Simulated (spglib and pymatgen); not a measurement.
Space group R-3m, hexagonal axes (No. 166); a = 6.129 Å, b = 6.129 Å, c = 21.009 Å, α = 90.00°, β = 90.00°, γ = 120.00°

| atom | site | symmetry | x | y | z |
|---|---|---|---|---|---|
| Ho | 3a | -3m | 0.0000 | 0.0000 | 0.0000 |
| Ho | 6c | 3m | 0.0000 | 0.0000 | 0.2182 |
| Al | 9e | .2/m | 0.0000 | 0.5000 | 0.0000 |
| Al | 18h | .m | 0.1864 | 0.3727 | 0.1105 |

Problem. Which lines does a powder of this crystal give with neutron radiation (λ = 1.5401 Å)?

Solution. Simulated powder pattern, neutron, λ = 1.5401 Å (kinematic, ideal powder, no thermal factors, coherent scattering alone; the 30 strongest lines at most, above 1 %, up to 2θ = 90°):

```
2θ (°)  I/Imax (%)                    hkl
------  ----------  ---------------------
23.81           19             (1 0 -1 4)
27.03           21             (0 1 -1 5)
29.11           18             (1 1 -2 0)
34.01           37             (0 2 -2 1)
34.83           13             (2 0 -2 2)
37.94          100             (0 2 -2 4)
38.52           49                 (0009)
40.14           98             (2 0 -2 5)
45.36           12             (2 1 -3 1)
45.58          8.7             (0 2 -2 7)
48.73           15             (2 0 -2 8)
49.00           13             (1 1 -2 9)
55.74           20            (0 2 -2 10)
60.34           61             (2 2 -4 0)
64.11           12            (2 1 -3 10)
65.81          9.0             (1 3 -4 4)
66.20          6.2  (0 3 -3 9)+(3 0 -3 9)
67.32           12             (3 1 -4 5)
67.82           35            (0 2 -2 13)
71.11           11             (4 0 -4 1)
72.24           41            (2 0 -2 14)
73.53           30             (4 0 -4 4)
73.91           90             (2 2 -4 9)
74.97           32             (0 4 -4 5)
80.96          9.5             (3 2 -5 4)
81.11          7.5             (0 4 -4 8)
82.36           12             (2 3 -5 5)
82.56           15             (0 0 0 18)
83.34          7.9             (4 1 -5 0)
86.69           11            (4 0 -4 10)
```

Structure: Materials Project mp-1102065, relaxed with DFT. (spglib and pymatgen; tolerance 0.01 Å.)
